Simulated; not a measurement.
# Li5AuO4 (C2/m):O_i (6-fold void), thermodynamic levels from a 80-atom cell

Charge states of O_i (6-fold void) in Li5AuO4 (C2/m), set against the band edges. Model: a cell of 80 host atoms with 1 O put in.

Method: place-levels on HSE06 runs: charge-transition levels and formation energies with image-charge correction and potential alignment at the atomic sites.

In doubt: the hybrid run may have settled on a false gap or state (in some of the runs), so the values of those runs are not to be relied on.

### Step 1. Set-up

The cell holds 81 atoms: 40 Li, 8 Au and 33 O. Cell: a = 9.403 Å, b = 9.404 Å, c = 9.396 Å, α = 90.0°, β = 102.9°, γ = 90.0°. It derives from Li5AuO4 (space group C2/m). Nearest the centre at fractional (0.223, 0.000, 0.012): O81 at 0.00 Å, Li6 at 2.07 Å, Li4 at 2.07 Å, O13 at 2.07 Å, O17 at 2.07 Å, Li9 at 2.07 Å, Au12 at 2.19 Å, O36 at 2.52 Å.

Coordinates:

```xyz
81
Lattice="9.4027 0.0000 -0.0255 0.0000 9.4041 0.0000 -2.0756 0.0000 9.1636" Properties=species:S:1:pos:R:3 pbc="T T T"
Li   -0.5189    7.4521    2.2909
Li    1.8318    2.7501    2.2845
Li    0.0000    2.6571    0.0000
Li    2.3507    7.3591   -0.0064
Li    0.0000    6.7470    0.0000
Li    2.3507    2.0449   -0.0064
Li   -0.5189    1.9519    2.2909
Li    1.8318    6.6540    2.2845
Li    0.0000    0.0000    0.0000
Li    2.3507    4.7020   -0.0064
Au   -0.5189    4.7020    2.2909
Au    1.8318    0.0000    2.2845
O     0.9429    8.0179    1.1430
O     3.2936    3.3159    1.1366
O     0.3699    3.3159    3.4324
O     2.7206    8.0179    3.4260
O     0.9429    1.3861    1.1430
O     3.2936    6.0882    1.1366
O     0.3699    6.0882    3.4324
O     2.7206    1.3861    3.4260
Li   -1.5567    7.4521    6.8727
Li    0.7940    2.7501    6.8663
Li   -1.0378    2.6571    4.5818
Li    1.3129    7.3591    4.5754
Li   -1.0378    6.7470    4.5818
Li    1.3129    2.0449    4.5754
Li   -1.5567    1.9519    6.8727
Li    0.7940    6.6540    6.8663
Li   -1.0378    0.0000    4.5818
Li    1.3129    4.7020    4.5754
Au   -1.5567    4.7020    6.8727
Au    0.7940    0.0000    6.8663
O    -0.0949    8.0179    5.7248
O     2.2558    3.3159    5.7184
O    -0.6679    3.3159    8.0142
O     1.6828    8.0179    8.0078
O    -0.0949    1.3861    5.7248
O     2.2558    6.0882    5.7184
O    -0.6679    6.0882    8.0142
O     1.6828    1.3861    8.0078
Li    4.1824    7.4521    2.2782
Li    6.5331    2.7501    2.2718
Li    4.7013    2.6571   -0.0127
Li    7.0520    7.3591   -0.0191
Li    4.7013    6.7470   -0.0127
Li    7.0520    2.0449   -0.0191
Li    4.1824    1.9519    2.2782
Li    6.5331    6.6540    2.2718
Li    4.7013    0.0000   -0.0127
Li    7.0520    4.7020   -0.0191
Au    4.1824    4.7020    2.2782
Au    6.5331    0.0000    2.2718
O     5.6443    8.0179    1.1303
O     7.9950    3.3159    1.1239
O     5.0713    3.3159    3.4197
O     7.4219    8.0179    3.4133
O     5.6443    1.3861    1.1303
O     7.9950    6.0882    1.1239
O     5.0713    6.0882    3.4197
O     7.4219    1.3861    3.4133
Li    3.1446    7.4521    6.8599
Li    5.4953    2.7501    6.8536
Li    3.6635    2.6571    4.5691
Li    6.0142    7.3591    4.5627
Li    3.6635    6.7470    4.5691
Li    6.0142    2.0449    4.5627
Li    3.1446    1.9519    6.8599
Li    5.4953    6.6540    6.8536
Li    3.6635    0.0000    4.5691
Li    6.0142    4.7020    4.5627
Au    3.1446    4.7020    6.8599
Au    5.4953    0.0000    6.8536
O     4.6065    8.0179    5.7121
O     6.9572    3.3159    5.7057
O     4.0334    3.3159    8.0015
O     6.3841    8.0179    7.9951
O     4.6065    1.3861    5.7121
O     6.9572    6.0882    5.7057
O     4.0334    6.0882    8.0015
O     6.3841    1.3861    7.9951
O     2.0700    0.0000    0.1019
```

Screening for the image-charge correction: ε∞ = principal values (3.02, 4.18, 4.33), ε0 = principal values (5.41, 8.74, 10.09), from a response run on this crystal (DFPT, PBEsol) at that run's own cell.

The cell's shortest repeat is 9.4 Å.

### Step 2. Charge states

Levels follow from differences of total energies between charge states, each relaxed by itself.

Each atom starts 0.05 Å or so off its site in a random direction: a symmetric start keeps its symmetry, and would miss off-centre moves and Jahn–Teller distortions. Forces are taken at one point at (¼, ¼, ¼). The cell holds 2 electrons more than the neutral one, with a uniform background that keeps it neutral on the whole.

One state's input; the others differ in charge, spin, start and seed, and in occupations where the table says so.

The input, qm2.relax_smeared/input.yaml:

```yaml
crystal:
  lattice:
    - [4.70134262, 0.0, -0.01274326]
    - [0.0, 9.40405317, 0.0]
    - [-1.03781253, 0.0, 4.58179354]
  atoms:
    - { symbol: Li, position: [0.0, 0.792435, 0.5] }
    - { symbol: Li, position: [0.5, 0.292435, 0.5] }
    - { symbol: Li, position: [0.0, 0.282546, 0.0] }
    - { symbol: Li, position: [0.5, 0.782546, 0.0] }
    - { symbol: Li, position: [0.0, 0.717454, 0.0] }
    - { symbol: Li, position: [0.5, 0.217454, 0.0] }
    - { symbol: Li, position: [0.0, 0.207565, 0.5] }
    - { symbol: Li, position: [0.5, 0.707565, 0.5] }
    - { symbol: Li, position: [0.0, 0.0, 0.0] }
    - { symbol: Li, position: [0.5, 0.5, 0.0] }
    - { symbol: Au, position: [0.0, 0.5, 0.5] }
    - { symbol: Au, position: [0.5, 0.0, 0.5] }
    - { symbol: O, position: [0.255797, 0.852602, 0.250181] }
    - { symbol: O, position: [0.755797, 0.352602, 0.250181] }
    - { symbol: O, position: [0.244203, 0.352602, 0.749819] }
    - { symbol: O, position: [0.744203, 0.852602, 0.749819] }
    - { symbol: O, position: [0.255797, 0.147398, 0.250181] }
    - { symbol: O, position: [0.755797, 0.647398, 0.250181] }
    - { symbol: O, position: [0.244203, 0.647398, 0.749819] }
    - { symbol: O, position: [0.744203, 0.147398, 0.749819] }
  supercell: [2, 1, 2]
  defects:
    - { interstitial: { symbol: O, position: [0.222747, 0.0, 0.011743] } }
total_charge: -2
basis:
  ecutwfc: 420
  xc_grid: 2
hamiltonian:
  xc: pbesol
kpoints:
  mp_grid: { grid: [1, 1, 1], shift: [0.25, 0.25, 0.25] }
scf:
  occupations: { method: fermi_dirac, width: 0.01 }
  max_iter: 80
output:
  forces: true
  charged_corrections:
    epsilon: [[3.54, 0.0, 0.64], [0.0, 4.18, 0.0], [0.64, 0.0, 3.81]]
    static_epsilon: [[7.29, 0.0, 2.29], [0.0, 8.74, 0.0], [2.29, 0.0, 8.21]]
    defect_position: [0.223018, 0.0, 0.01191]
relax:
  f_tol: 0.02
  max_steps: 60
  random_displacement: { amplitude: 0.05, seed: 7857 }
checkpoint:
  write: "../qm2.relax_smeared.run"
  compress: false
  write_wavefunctions: true
  write_every: 100000
```

Command:

```
> dft run input.yaml --threads 6 --pin off --max-ram 56524MiB --backend cuda --events-out ev --progress --plain --runs-dir out
```

Exact exchange opens the gap and lessens the self-interaction that spreads bound carriers; this run is a single point that starts from the saved hybrid relaxation.

The run of this state that the levels use, under HSE06:

The input, qm2.hybq/input.yaml:

```yaml
crystal:
  checkpoint: "../qm2.hrelax.run"
  host: checkpoint
total_charge: -2
basis:
  ecutwfc: 420
  xc_grid: 2
hamiltonian:
  xc: hse06
kpoints:
  mp_grid: { grid: [1, 1, 1], shift: [0.25, 0.25, 0.25] }
scf:
  occupations: { method: fermi_dirac, width: 0.01 }
  max_iter: 80
output:
  forces: true
  charged_corrections:
    epsilon: [[3.54, 0.0, 0.64], [0.0, 4.18, 0.0], [0.64, 0.0, 3.81]]
    static_epsilon: [[7.29, 0.0, 2.29], [0.0, 8.74, 0.0], [2.29, 0.0, 8.21]]
    defect_position: [0.223018, 0.0, 0.01191]
  eigenvalues: true
  eigenstates: { localisation: true }
  populations: true
checkpoint:
  read: "../qm2.hrelax.run"
  write: "../qm2.hybq.run"
  compress: false
  write_wavefunctions: false
  write_every: 100000
```

Relaxations under PBEsol at one point at (¼, ¼, ¼); times on 1 × NVIDIA H100 80GB HBM3 with 6 threads of AMD EPYC 7R13 (Zen 3), shared host:

| charge | moment (μB) | occupations | outcome | steps | largest displacement against the far atoms (Å) | time |
| --- | --- | --- | --- | --- | --- | --- |
| −2 | 0 | fixed | not converged | - | - | 3.9 s |
| −2 | 0 | fermi-dirac | converged | 16 | 1.51 | 22 s |
| −2 | 2 | fixed | converged | 16 | 1.51 | 29 s |
| −1 | 1 | fixed | converged | 12 | 1.72 | 18 s |
| 0 | 0 | fixed | converged | 17 | 1.19 | 21 s |
| 0 | 2 | fixed | converged | 9 | 0.69 | 14 s |
| +1 | 1 | fixed | not converged | 7 | - | 18 s |
| +1 | 1 | fermi-dirac | converged | 11 | 1.02 | 22 s |

Relaxations under HSE06 at the zone centre alone; times on 1 × NVIDIA H100 80GB HBM3 with 6 threads of AMD EPYC 7R13 (Zen 3), shared host:

| charge | moment (μB) | occupations | outcome | steps | largest displacement against the far atoms (Å) | time |
| --- | --- | --- | --- | --- | --- | --- |
| −2 | 0 | fermi-dirac | converged | 4 | 1.51 | 19 s |
| −2 | 2 | fixed | converged | 6 | 1.51 | 42 s |
| −1 | 1 | fixed | converged | 3 | 1.73 | 24 s |
| 0 | 0 | fixed | converged | 32 | 2.19 | 2.5 min |
| 0 | 2 | fixed | converged | 6 | 0.55 | 43 s |
| +1 | 1 | fermi-dirac | converged | 36 | 1.51 | 5.9 min |

Single points under HSE06 at one point at (¼, ¼, ¼); times on 1 × NVIDIA H100 80GB HBM3 with 6 threads of AMD EPYC 7R13 (Zen 3), shared host:

| charge | moment (μB) | occupations | outcome | time |
| --- | --- | --- | --- | --- |
| −2 | 0 | fermi-dirac | converged | 14 s |
| −2 | 2 | fermi-dirac | converged | 40 s |
| −1 | 1 | fermi-dirac | converged | 40 s |
| 0 | 0 | fermi-dirac | converged | 16 s |
| 0 | 2 | fermi-dirac | converged | 40 s |
| +1 | 1 | fermi-dirac | converged | 45 s |

Distances (Å) from O81 to the nearest atoms after relaxation with HSE06:

| charge | moment (μB) | 1. | 2. | 3. | 4. | 5. | 6. |
| --- | --- | --- | --- | --- | --- | --- | --- |
| −2 | 0 | Li 1.76 | Li 1.87 | Li 1.87 | Li 1.89 | Li 1.89 | Au 2.30 |
| −2 | 2 | Li 1.88 | Li 2.05 | Li 2.05 | Li 2.07 | Li 2.07 | Au 2.16 |
| −1 | 1 | Li 1.87 | Li 2.05 | Li 2.05 | Li 2.07 | Li 2.07 | Au 2.15 |
| 0 | 0 | Au 1.93 | Li 1.94 | Li 1.96 | Li 1.97 | O 2.56 | O 2.57 |
| 0 | 2 | Li 1.85 | Li 2.10 | Li 2.10 | O 2.23 | O 2.23 | Au 2.43 |
| +1 | 1 | Li 1.88 | Li 1.97 | Li 2.02 | Au 2.05 | O 2.31 | O 2.34 |

### Step 3. place-levels, HSE06

A charged cell interacts with its images and the background, and its potential has another zero than the host's. place-levels removes the first by a point-charge model, screened by the static dielectric constant since the ions have relaxed around the charge, and the second by comparing potentials at atoms far from the defect.

The host is a run of the defect-free crystal in the same cutoffs, grids and k-points, so that basis and sampling errors cancel in part in the differences. The host is run in a cell of 20 atoms on a matching mesh. Its band edges are searched through the zone by a band path, so the gap is smaller than, or equal to, that on the mesh. Chemical potentials are energies per atom of O (O2 molecule), run with the same functional and cutoff.

The input, levels.hybq.yaml:

```yaml
host:
  run: host.hybq.run
states: [qm2.hybq.run, qm2_M2.hybq.run, qm1_M1.hybq.run, q0.hybq.run, q0_M2.hybq.run, qp1_M1.hybq.run]
geometry_from:
  qm2.hybq.run: qm2.hrelax.run
  qm2_M2.hybq.run: qm2_M2.hrelax.run
  qm1_M1.hybq.run: qm1_M1.hrelax.run
  q0.hybq.run: q0.hrelax.run
  q0_M2.hybq.run: q0_M2.hrelax.run
  qp1_M1.hybq.run: qp1_M1.hrelax.run
  host.hybq.run: host.hrelax.run
chemical_potentials:
  O:
    energy: -564.676429
    dataset: "<sha256 of the dataset>"
```

Command:

```
> dft place-levels levels.hybq.yaml -- --threads 6 --pin off --max-ram 56524MiB
```

Numbers of over 12 decimals in the logs are rounded to 6 here.

What it wrote:

```text
[... repeated set-up lines and file paths are left out, and long positions are rounded to six places ...]
(+1/0) 0.081 eV beneath the valence edge, in the valence band
(0/-1) 0.984 eV above the valence edge, 2.934 eV under the conduction edge
(-1/-2) 2.867 eV above the valence edge, 1.052 eV under the conduction edge
formation energy of charge +1: +2.572 eV with the Fermi level at the valence edge
formation energy of charge 0: +2.491 eV with the Fermi level at the valence edge
formation energy of charge -1: +3.476 eV with the Fermi level at the valence edge
formation energy of charge -2: +6.343 eV with the Fermi level at the valence edge
  edges by hse06, gap 3.919 eV; the host is sampled to repeats of 13.29 Å
  the defect's cells are sampled to repeats of 13.29 Å, like sampling
  charge +1: -132167.9020 eV with its correction of +0.335 eV, at epsilon [[7.29, 0, 2.29], [0, 8.74, 0], [2.29, 0, 8.21]], aligned at sites: +0.0531 eV, mean over 41 atomic sites at or beyond 4.70 Å from the defect at [0.2230, 0.0000, 0.0119], with +0.000000 [...]
  charge 0: +0.000 eV for its dipole among its images, +0.000 omitted
  charge -1: -132158.2941 eV with its correction of +0.107 eV, at epsilon [[7.29, 0, 2.29], [0, 8.74, 0], [2.29, 0, 8.21]], aligned at sites: +0.1754 eV, mean over 41 atomic sites at or beyond 4.70 Å from the defect at [0.2230, 0.0000, 0.0119], with +0.000000 [...]
  charge -2: -132151.0749 eV with its correction of +0.730 eV, at epsilon [[7.29, 0, 2.29], [0, 8.74, 0], [2.29, 0, 8.21]], aligned at sites: +0.1995 eV, mean over 41 atomic sites at or beyond 4.70 Å from the defect at [0.2230, 0.0000, 0.0119], with +0.000000 [...]
  charge 0: states[4] (q0_M2.hybq.run) stands 0.171 eV higher, with a moment of 2.00 μB against 0.00
  charge -2: states[1] (qm2_M2.hybq.run) stands 0.848 eV higher, with a moment of 2.00 μB against 0.00
  of the host: (host) hybrid's levels can ripple along a path where its exchange mesh is coarse, and an extremum then takes the crest, of which none of its warnings tells: converge the edges in the exchange mesh (kpoints.mp_grid)
  of states[5] (qp1_M1.hybq.run): how wide its charge is, is not read beside other atoms or cores, and a band state would take no correction. [...]
  of states[2] (qm1_M1.hybq.run): how wide its charge is, is not read beside other atoms or cores, and a band state would take no correction. [...]
  of states[0] (qm2.hybq.run): how wide its charge is, is not read beside other atoms or cores, and a band state would take no correction. [...]
  of states[4] (q0_M2.hybq.run): its displacements don't fall off away from the defect: farther atoms stand 0.018 Å off the host's places. [...]
  of states[1] (qm2_M2.hybq.run): how wide its charge is, is not read beside other atoms or cores, and a band state would take no correction. [...]
```

Wall time 0.62 s (6 threads of AMD EPYC 7R13 (Zen 3), shared host).

Levels between the charges placed, in eV above the valence top:

|  | gap (eV) | (+1/0) | (0/−1) | (−1/−2) |
| --- | --- | --- | --- | --- |
| HSE06 | 3.92 | -0.08 | 0.98 | 2.87 |

Corrections by state:

| charge | moment (μB) | image terms and alignment (eV) | band filling (eV) | ε used | over the lowest of its charge, as the program ranks them, band filling apart (eV) |
| --- | --- | --- | --- | --- | --- |
| +1 | 1.0 | 0.335 | - | principal values (5.41, 8.74, 10.09) | 0.000 |
| 0 | 0.0 | 0.000 | - | - | 0.000 |
| −1 | 1.0 | 0.107 | - | principal values (5.41, 8.74, 10.09) | 0.000 |
| −2 | 0.0 | 0.730 | - | principal values (5.41, 8.74, 10.09) | 0.000 |
| 0 | 2.0 | 0.000 | - | - | 0.171 |
| −2 | 2.0 | 0.455 | - | principal values (5.41, 8.74, 10.09) | 0.848 |

From the program's caveats on the states, each cut to its opening words:

- charge +1 (1 μB), −1 (1 μB), −2, −2 (2 μB): how wide its charge is, is not read beside other atoms or cores, and a band state would take no correction
- charge +1 (1 μB), −1 (1 μB), 0 (2 μB), −2 (2 μB): flagged: stability check not made
- charge −2: its displacements don't fall off away from the defect: farther atoms stand 0.022 Å off the host's places
- charge 0 (2 μB): its displacements don't fall off away from the defect: farther atoms stand 0.018 Å off the host's places
- charge −2 (2 μB): the far atoms show a dipole or second moment of the defect's charge, for which the correction takes or leaves out 0.586 eV: further moments aren't read, and [...]
- charge −2 (2 μB): its moments differ from the host's by 1.7 Bohr magnetons in all (their sizes sum to 1.7), and by over 0.25 at 1 of the sites, 1 far from the defect: check that [...]
- charge −2 (2 μB): its displacements don't fall off away from the defect: farther atoms stand 0.053 Å off the host's places

Chemical potentials of the elements' reference phases, run alike. Formation energies (elemental references), with the Fermi level at the valence top and at the conduction bottom (gap 3.92 eV):

| charge | at valence top (eV) | at conduction bottom (eV) | correction included (eV) |
| --- | --- | --- | --- |
| +1 | 2.57 | 6.49 | 0.34 |
| 0 | 2.49 | 2.49 | 0.00 |
| −1 | 3.48 | -0.44 | 0.11 |
| −2 | 6.34 | -1.49 | 0.73 |

| Fermi level (eV) | lowest formation energy (eV) |
| --- | --- |
| 0.00 | 2.49 |
| 0.36 | 2.49 |
| 0.71 | 2.49 |
| 1.07 | 2.41 |
| 1.42 | 2.05 |
| 1.78 | 1.70 |
| 2.14 | 1.34 |
| 2.49 | 0.98 |
| 2.85 | 0.62 |
| 3.21 | -0.07 |
| 3.56 | -0.78 |
| 3.92 | -1.49 |

Transition levels lie at 0.98 eV (0/−1) and 2.87 eV (−1/−2) above the valence top. The formation energy turns negative for some Fermi levels (elemental references), which would push the Fermi level away from there.

### Step 4. Results

- gap of the host: 3.92 eV (HSE06)
- level (plus 1/0): 0.08 eV below the valence top
- level (0/minus 1): 0.98 eV above the valence top
- level (minus 1/minus 2): 2.87 eV above the valence top
- lowest of the charges placed, just above the valence top (0.02 eV): 0
- lowest of the charges placed, just below the conduction bottom (0.02 eV): −2
- lowest formation energy at mid-gap of the charges run, elemental references: 1.52 eV

In words: Of the charges placed (−2, −1, 0 and +1), the lowest changes at 0.98 eV (0/−1) and 2.87 eV (−1/−2) above the valence top, in a gap of 3.92 eV. (+1/0) lies 0.08 eV from a band edge, less than the doubt on such levels. Charges below −2 were not placed, so these runs say nothing of levels that involve them. States placed: +1 at 1 μB; 0 at 0 μB and 2 μB; −1 at 1 μB; −2 at 0 μB and 2 μB. Other spin states or structures, where not listed, weren't placed. At charge −2, −1, 0 and +1 the atom put in ends up to 2.2 Å from its starting place, so the name tells the start alone and the levels can join different sites. Limits: one k-point off the zone centre stands for the whole zone; where a gas molecule sets a chemical potential or the host's formation energy, its binding is uncorrected; spin–orbit coupling, which can matter with heavy atoms, is left out.

[Logs are printed without paths, hosts, clocks, repeated set-up lines and the standing remarks that a program may print on its own settings, such as how far it seeks lower states.]

[Hosts, paths, dates, database ids (printed as entryN), source tags and the programs' standing remarks are cut or masked in the printed files.]

[Where a table of states has a column of steps, it counts the stored structures, which are thinned; the runs took as many ionic steps or more.]

[A defect's name tells the site on which it was built; relaxed atoms can leave that site.]

[For some hosts the program warned that the k-mesh of the response run may be too coarse for force constants and the static dielectric constant; such warnings are not shown here.]
